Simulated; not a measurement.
Molecule: Si₂H, charge 0, multiplicity 2. It need not be the lowest isomer of its formula. SMILES: [Si]#[SiH]
Structure (B3LYP-D3(BJ)/def2-TZVP minimum search):
```xyz
3

Si     0.0000     0.0000    -1.1562
Si     0.0000     0.0000     0.9798
H      0.0000     0.0000     2.4697
```
Charge 0, spin multiplicity 2.

**Question.** Give the harmonic wavenumbers at B3LYP-D3(BJ)/def2-TZVP (finite differences of forces, unscaled).

**Answer.** 9, 87, 579, 2168 cm⁻¹. Zero-point energy 4.1 kcal/mol.
